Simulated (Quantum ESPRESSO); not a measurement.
A self-consistent single point of Si (R-3m, 2 atoms in the cell) with Quantum ESPRESSO.

Level of theory: PBEsol, SSSP 1.1.2 efficiency (PBE) pseudopotentials (plane waves; Quantum ESPRESSO).

The change in words: lattice scaled by 0.98; ecutwfc: 40 Ry → 35 Ry; pseudopotentials: {Si: Si.upf} → {Si: Si.pbe-n-rrkjus_psl.1.0.0.UPF}; ecutrho: default → 280 Ry; input_dft: default → pbesol. Reference geometry:
```
CELL_PARAMETERS angstrom
      0.00000     2.70735     2.70735
      2.70735     0.00000     2.70735
      2.70735     2.70735     0.00000
ATOMIC_POSITIONS crystal
  Si 0.00533 0.00533 0.00533
  Si 0.25000 0.25000 0.25000
```

Reference input (self-consistent single point, DFT, PBEsol, plane waves, PseudoDojo standard norm-conserving (PBESOL) pseudopotentials): ecutwfc = 40 Ry; occupations = smearing; smearing = fd; degauss = 0.000734986 Ry; potentials = {Si: Si.upf}; K_POINTS = automatic 8 8 8 0 0 0; conv_thr = 1e-09 Ry; mixing_beta = 0.5. This run's input differs from it in these lines:

```diff
@@ -12,3 +12,4 @@
     ntyp = 1,
-    ecutwfc = 40,
+    ecutwfc = 35,
+    ecutrho = 280,
     occupations = 'smearing',
@@ -16,2 +17,3 @@
     degauss = 0.000734986,
+    input_dft = 'pbesol',
 /
@@ -22,7 +24,7 @@
 ATOMIC_SPECIES
-Si    28.0850  Si.upf
+Si    28.0850  Si.pbe-n-rrkjus_psl.1.0.0.UPF
 CELL_PARAMETERS angstrom
-   0.000000000     2.707354000     2.707354000
-   2.707354000     0.000000000     2.707354000
-   2.707354000     2.707354000     0.000000000
+   0.000000000     2.653207000     2.653207000
+   2.653207000     0.000000000     2.653207000
+   2.653207000     2.653207000     0.000000000
 ATOMIC_POSITIONS crystal
```

The program printed (abridged):

```
     Self-consistent Calculation

     iteration #  1     ecut=    35.00 Ry     beta= 0.50

     Threshold (ethr) on eigenvalues was too large:
     Diagonalizing with lowered threshold

     total energy              =     -22.66174294 Ry
     estimated scf accuracy    <       0.06008354 Ry

     iteration #  2     ecut=    35.00 Ry     beta= 0.50

     total energy              =     -22.66115435 Ry
     estimated scf accuracy    <       0.00917315 Ry

     iteration #  3     ecut=    35.00 Ry     beta= 0.50

     total energy              =     -22.66176584 Ry
     estimated scf accuracy    <       0.00017651 Ry

   [... 2 blocks of this kind left out ...]

     iteration #  6     ecut=    35.00 Ry     beta= 0.50

     total energy              =     -22.66180091 Ry
     estimated scf accuracy    <          6.4E-09 Ry

     iteration #  7     ecut=    35.00 Ry     beta= 0.50
     End of self-consistent calculation

     the Fermi energy is     7.1683 ev

!    total energy              =     -22.66180091 Ry
     estimated scf accuracy    <          5.4E-11 Ry
     smearing contrib. (-TS)   =      -0.00000000 Ry
     internal energy E=F+TS    =     -22.66180090 Ry

     convergence has been achieved in   7 iterations

     Forces acting on atoms (cartesian axes, Ry/au):

     atom    1 type  1   force =    -0.01840319   -0.01840319   -0.01840319
     atom    2 type  1   force =     0.01840319    0.01840319    0.01840319

     Total force =     0.045078     Total SCF correction =     0.000000

          total   stress  (Ry/bohr**3)                   (kbar)     P=       80.69
   0.00054855   0.00011567   0.00011567           80.69       17.02       17.02
   0.00011567   0.00054855   0.00011567           17.02       80.69       17.02
   0.00011567   0.00011567   0.00054855           17.02       17.02       80.69

   JOB DONE.
```

The run converged in 7 iterations. Against the reference run the pressure goes from 0.97 to 8.07 GPa, the largest force goes from 0.737 to 0.820 eV/Å and the gap on the mesh goes from 0.342 to 0.226 eV. The full log also holds: “c_bands:  1 eigenvalues not converged”.

The starting cell has typed, rounded lattice constants, without a prior relaxation at this level. Its lattice was rescaled by up to half a per cent. One atom was moved a little off its site on purpose. For this run, on top of that: lattice scaled by 0.98.
